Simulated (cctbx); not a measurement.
**Symmetry from intensities**

Cell: a = 8.4960 Å, b = 6.9610 Å, c = 10.4220 Å, α = 90.00°, β = 90.00°, γ = 90.00°. Expected content of the cell: Te12 Sb4 Li12.

The data are simulated with cctbx, not measured: synchrotron X-rays, λ = 0.4959 Å, to d = 0.6 Å, 95 % of the full sphere, strongest reflection 20000 counts, noise from counting, a 4 % proportional error and a noise floor of 2 counts (s.d.); no absorption.

A first pass over the reflections prints:

```text
11399 reflections to d = 0.600 A
centring   violations  <I/sigma> of those
    A       4537 of  5693     10.4
    B       4639 of  5679     10.7
    C       4542 of  5714     10.6
    I       4650 of  5713     10.8
    R       6243 of  7580     10.9
    F       6859 of  8543     10.6
Laue class    unique    Rint  (classes that these axes allow; Friedel mates merged)
P -1             5972   0.031
P 1 2/m 1        3193   0.038
P 1 1 2/m        3133   0.037
P 2/m 1 1        3158   0.037
P m m m          1748   0.040
space group    extra absences  I>4sigma  <I/sigma>
P 2 2 2                 0          0         -  acentric
P 2 2 21               16          0      -0.4  acentric
P 21 2 2               14          0      -0.1  acentric
P 2 21 2               12          0       0.1  acentric
P 21 21 2              26          0      -0.0  acentric
P 2 21 21              28          0      -0.2  acentric
P 21 2 21              30          0      -0.2  acentric
P 21 21 21             42          0      -0.2  acentric
P m m 2                 0          0         -  acentric
P 2 m m                 0          0         -  acentric
P m 2 m                 0          0         -  acentric
P 21 a m              372          0      -0.0  acentric
P m a 2               372          0      -0.0  acentric
P n m 21              297          0       0.0  acentric
P n 21 m              297          0       0.0  acentric
P n a 21              669          0      -0.0  acentric
P m m m                 0          0         -  centric
P m a m               372          0      -0.0  centric
P n m m :1            297          0       0.0  centric
P n m m :2            297          0       0.0  centric
P n a m               669          0      -0.0  centric
Wilson B = 1.30 A^2   <|E^2-1|> = 0.836 (0.968 centric, 0.736 acentric)   E^2>4: 2.8 %
shell (A)         n   <I/sigma>
10.42 - 1.20    254     31.9
 1.20 - 0.95    219     30.9
 0.95 - 0.83    217     28.4
 0.83 - 0.76    214     26.3
 0.76 - 0.70    214     23.6
 0.70 - 0.66    206     19.5
 0.66 - 0.63    209     19.6
 0.63 - 0.60    215     19.4
```

**Question.** What are the lattice type, the Laue class and the likely space group?

Every centring test has many violations, so the lattice is primitive.

Rint stays low (0.031 to 0.040) up to P m m m, the highest class in these axes.

21 settings pass the absence test. The most absences obeyed, 669, belong to P n a 21 and P n a m, which absences can't tell apart.

⟨|E²−1|⟩ = 0.836 lies between the two ideal values. The Wilson B of 1.30 Å² means U ≈ 0.0165 Å².

The true group is Pna2_1 (no. 33), Laue class mmm, non-centrosymmetric. The tables only narrow the choice to the tied entries; cell content, site symmetry and trial solutions must settle it.

This is a model crystal, built by substitution and not relaxed, with assumed displacement parameters.

Measured cost: 1.8 s on 1 thread of AMD EPYC 7R43 (Zen 3), shared host (cctbx, space-group search, Li3SbTe3).

[Logs are printed without paths, hosts, clocks, repeated set-up lines and the standing remarks that a program may print on its own settings, such as how far it seeks lower states.]
